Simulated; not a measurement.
Final energies of [Al(Me)2(OH2)]+ in kcal/mol relative to the state "singlet", each level at its own relaxed geometry (unnamed code in def2-TZVP; open shells unrestricted; singlets unrestricted at PBE, unrestricted at r2SCAN, unrestricted at B3LYP (VWN5), unrestricted at PBE0). An optimiser finds the nearest stationary point, so a lower structure may exist.

The multiplicity alone is fixed; the levels may sit in different spatial states of the open shells.

The structure taken as zero, at PBE0/def2-TZVP:

```xyz
12

Al     0.1016    -0.0873     0.0784
C      1.7526     0.0213    -0.8871
H      2.5249    -0.5754    -0.3952
H      2.1220     1.0498    -0.9467
H      1.6513    -0.3536    -1.9103
C     -0.8513    -0.7972     1.5809
H     -1.7029    -1.4104     1.2698
H     -1.2346    -0.0046     2.2312
H     -0.1971    -1.4294     2.1866
O     -1.1460     0.9860    -0.8823
H     -0.9501     1.4770    -1.6924
H     -2.0704     1.1239    -0.6328
```
Charge +1, spin multiplicity 1.

| state | ends at PBE0 as | PBE | r2SCAN | B3LYP (VWN5) | PBE0 |
|---|---|---|---|---|---|
| triplet | bonds of the start, pyramidal, angles summing to 295° (Cs) | 69.5 | 68.8 | 72.3 | 72.2 |
| singlet | bonds of the start, planar with angles of 106°, 106° and 148° (C2v) | 0.0 | 0.0 | 0.0 | 0.0 |
